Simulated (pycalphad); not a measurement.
An equivalent pycalphad script:

```python
from pycalphad import Database, equilibrium, calculate, variables as v
import numpy as np
db = Database('COST507.tdb')
comps = ['MN', 'CR', 'VA']
phases = ['BCC_A2', 'CBCC_A12', 'CR3MN5', 'CUB_A13', 'FCC_A1', 'HIGH_SIGMA', 'LIQUID', 'SIGMA']
eq = equilibrium(db, comps, phases, {v.X('CR'): 0.052, v.T: np.arange(2400, 499, -75), v.P: 101325, v.N: 1}, output=['HM', 'SM'])
```

Source of the numbers: pycalphad with the COST 507 light-alloy database (1999); pressure 1 atm. No gas phase is included, though pure Mn would boil below 2127 °C. The database dates from 1999; later assessments differ in places, in temperatures and in the compounds included. Phase fractions are per mole of atoms. Diffusion is slow at the low end, where real alloys seldom reach equilibrium.

Results at three of the temperatures:

```
T = 1875.00 K, P = 101325 Pa, N = 1 mol of atoms
G = -128576 J/mol, H = 79126 J/mol, S = 110.77 J/(mol K)  (SER reference)
chemical potentials (J/mol): Mn -128395, Cr -131881
phase             fraction      x(Mn)      x(Cr)
LIQUID              1.0000     0.9480     0.0520
```

```
T = 1725.00 K, P = 101325 Pa, N = 1 mol of atoms
G = -112256 J/mol, H = 71947 J/mol, S = 106.78 J/(mol K)  (SER reference)
chemical potentials (J/mol): Mn -112023, Cr -116501
phase             fraction      x(Mn)      x(Cr)
LIQUID              1.0000     0.9480     0.0520
```

```
T = 1125.00 K, P = 101325 Pa, N = 1 mol of atoms
G = -57768 J/mol, H = 28658 J/mol, S = 76.82 J/(mol K)  (SER reference)
chemical potentials (J/mol): Mn -57294, Cr -66417
phase             fraction      x(Mn)      x(Cr)
CUB_A13             1.0000     0.9480     0.0520
```

Changes of the phase set, refined by bisection:

| T (°C) | phases above | phases below |
|---|---|---|
| 1254.6 | liquid | bcc + liquid |
| 1252.9 | bcc + liquid | bcc |
| 1089.4 | bcc | bcc + β-Mn |
| 1080.7 | bcc + β-Mn | β-Mn |
| 818.9 | β-Mn | α-Mn + β-Mn |
| 786.6 | α-Mn + β-Mn | α-Mn |

CUB_A13 is β-Mn.
